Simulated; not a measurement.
This concerns the energy change from cell B to cell A (1 Ni replaced by Al, in a slab cell with nine atoms a plane). Reaction: cell B + Al (fcc) → cell A + Ni (fcc). The sign is products less reactants.

Cell A: a slab of TaN (rock salt, Fm-3m) cut along (111), 37 atoms, hexagonal cell of 9.37 Å (76.0 Å²), symmetry P3m1 within 0.02 Å, 4.6 Å thick under 16 Å of vacuum, in-plane vectors held at the crystal's; planes from bottom to top: Ta9 | N9 | Ta9 | N9 | Al; added, foreign or displaced atoms, above the top plane: Al bound to 3 N at 1.95 Å; partly filled levels (a metallic host or states in the gap) with PBE; spin state with PBE: net moment 0.9 μB a cell, k-point mesh 3×3×1.
```xyz
37
Lattice="9.3704 0.0000 0.0000 -4.6852 8.1150 0.0000 0.0000 0.0000 20.4777" Properties=species:S:1:pos:R:3 pbc="T T T"
Ta     0.0054     1.8064     8.0377
N     -0.0740    -0.0169     9.3041
Ta     1.5617     0.8398    10.4128
N      0.0961     1.8588    11.6679
Ta    -1.5337     4.4921     8.0753
N     -1.6133     2.6494     9.3041
Ta    -0.0536     3.6376    10.4128
N     -1.5583     4.5063    11.5830
Ta    -3.1235     7.2457     8.0753
N     -3.1235     5.4100     9.3313
Ta    -1.5739     6.3046    10.7123
N     -3.1235     7.2173    11.5830
Ta     3.1181     1.8064     8.0377
N      3.1974    -0.0168     9.3041
Ta     4.6326     0.9320    10.7658
N      3.0274     1.8588    11.6679
Ta     1.5617     4.5021     8.0377
N      1.5617     2.7050     9.2110
Ta     3.1770     3.6376    10.4128
N      1.5617     4.3973    11.6679
Ta     0.0030     7.2151     8.1059
N      0.0224     5.4825     9.3041
Ta     1.5617     6.2510    10.7658
N      0.0008     7.2138    11.6265
Ta     6.2469     1.7998     8.1059
N      6.2469     0.0000     9.3781
Ta     7.8612     0.9320    10.7658
N      6.2469     1.8024    11.6265
Ta     4.6572     4.4921     8.0753
N      4.7368     2.6494     9.3041
Ta     6.2469     3.6207    10.7123
N      4.6817     4.5063    11.5830
Ta     3.1204     7.2151     8.1059
N      3.1011     5.4825     9.3041
Ta     4.6974     6.3046    10.7123
N      3.1227     7.2138    11.6265
Al     1.5617     2.7050    12.6289
```

Cell B: a slab of TaN (rock salt, Fm-3m) cut along (111), 37 atoms, hexagonal cell of 9.37 Å (76.0 Å²), symmetry P3m1 within 0.02 Å, 4.3 Å thick under 16 Å of vacuum, in-plane vectors held at the crystal's; planes from bottom to top: Ta9 | N9 | Ta9 | N9 | Ni, its two faces unlike (dipole correction applied); added, foreign or displaced atoms, above the top plane: Ni bound to 3 N at 1.94 Å; spin state with PBE: no moments, k-point mesh 3×3×1.
```yaml
crystal:
  lattice:
    - [9.37038, 0.00000, 0.00000]
    - [-4.68519, 8.11498, 0.00000]
    - [0.00000, 0.00000, 20.56110]
  atoms:
    - { symbol: Ta, position: [0.11153, 0.22243, 0.39176] }
    - { symbol: N, position: [0.99780, 0.99976, 0.45339] }
    - { symbol: Ta, position: [0.21972, 0.10612, 0.51469] }
    - { symbol: N, position: [0.10679, 0.22006, 0.56857] }
    - { symbol: Ta, position: [0.11027, 0.55640, 0.39086] }
    - { symbol: N, position: [0.99780, 0.33138, 0.45339] }
    - { symbol: Ta, position: [0.21972, 0.44694, 0.51469] }
    - { symbol: N, position: [0.11071, 0.55596, 0.56378] }
    - { symbol: Ta, position: [0.11027, 0.88720, 0.39086] }
    - { symbol: N, position: [0.00000, 0.66667, 0.45311] }
    - { symbol: Ta, position: [0.22224, 0.77779, 0.51951] }
    - { symbol: N, position: [0.11071, 0.88808, 0.56378] }
    - { symbol: Ta, position: [0.44424, 0.22243, 0.39176] }
    - { symbol: N, position: [0.33529, 0.99976, 0.45339] }
    - { symbol: Ta, position: [0.55337, 0.11329, 0.52297] }
    - { symbol: N, position: [0.44660, 0.22006, 0.56857] }
    - { symbol: Ta, position: [0.44424, 0.55514, 0.39176] }
    - { symbol: N, position: [0.33333, 0.33333, 0.45176] }
    - { symbol: Ta, position: [0.56055, 0.44694, 0.51469] }
    - { symbol: N, position: [0.44660, 0.55988, 0.56857] }
    - { symbol: Ta, position: [0.44465, 0.88899, 0.39229] }
    - { symbol: N, position: [0.33529, 0.66886, 0.45339] }
    - { symbol: Ta, position: [0.55337, 0.77341, 0.52297] }
    - { symbol: N, position: [0.44348, 0.88840, 0.56502] }
    - { symbol: Ta, position: [0.77768, 0.22202, 0.39229] }
    - { symbol: N, position: [0.66667, 0.00000, 0.45509] }
    - { symbol: Ta, position: [0.89325, 0.11329, 0.52297] }
    - { symbol: N, position: [0.77826, 0.22319, 0.56502] }
    - { symbol: Ta, position: [0.77947, 0.55640, 0.39086] }
    - { symbol: N, position: [0.66691, 0.33138, 0.45339] }
    - { symbol: Ta, position: [0.88888, 0.44443, 0.51951] }
    - { symbol: N, position: [0.77858, 0.55596, 0.56378] }
    - { symbol: Ta, position: [0.77768, 0.88899, 0.39229] }
    - { symbol: N, position: [0.66691, 0.66886, 0.45339] }
    - { symbol: Ta, position: [0.88888, 0.77779, 0.51951] }
    - { symbol: N, position: [0.77826, 0.88840, 0.56502] }
    - { symbol: Ni, position: [0.33333, 0.33333, 0.59825] }
```

Reference: Ni (fcc, Fm-3m), 1 atom in the cell; spin state with PBE: net moment 0.6 μB a cell, k-point mesh 30×30×30 on the run's own vectors. Conventional cell: a = 3.521 Å, b = 3.521 Å, c = 3.521 Å, α = 90.00°, β = 90.00°, γ = 90.00°.

Reference: Al (fcc, Fm-3m), 1 atom in the cell, k-point mesh 26×26×26 on the run's own vectors. Conventional cell: a = 4.042 Å, b = 4.042 Å, c = 4.042 Å, α = 90.00°, β = 90.00°, γ = 90.00°.

Computed with an electronic-structure code (plane waves, PAW), the program's default PAW set, cutoff 420 eV, 500 eV for r2SCAN. The structures are at rest with PBE, within the held lattices; other levels are single points on them. Neutral cells; Fermi-Dirac smearing of at most 0.10 eV in the solids, energies taken to zero width. The lattices are those relaxed with PBE, so at other levels the solids can be strained, which adds to the spread. Larger cells are relaxed from a start prepared with the learned potential CHGNet, on a coarser mesh till forces fall under 0.03 eV/Å, which some starts already meet. A dispersion term (D3(BJ), or D4 for r2SCAN) was computed beside these levels and is taken off wherever the name lacks it. The PAW files were made for PBE and serve at the other functionals too. Space groups of crystals are read within 0.01 Å. No zero-point or thermal terms. The structures are the rest points that the relaxations reached, not proven lowest. The runs are scalar-relativistic, without spin-orbit coupling. No Hubbard U is applied. Spin states are those reached from the starting moments, not proven ground states. Values are for these cell sizes. Cell A has symmetry P3m1 within 0.02 Å and got no random move, so less symmetric positions, which may lie lower, weren't tried. Cell B has symmetry P3m1 within 0.02 Å and got no random move, so less symmetric positions, which may lie lower, weren't tried.

Question: What is the computed value (r2SCAN)?

Answer: -1.38 eV, for cell B + Al (fcc) → cell A + Ni (fcc).

Question: What do the other levels give, and how wide is the spread?

Answer: 
```csv
Functional,value (eV),less r2SCAN
PBE,-1.18,0.20
```

The levels shown span 0.20 eV, from r2SCAN (-1.38) to PBE (-1.18).

The program is a code for electronic structure.
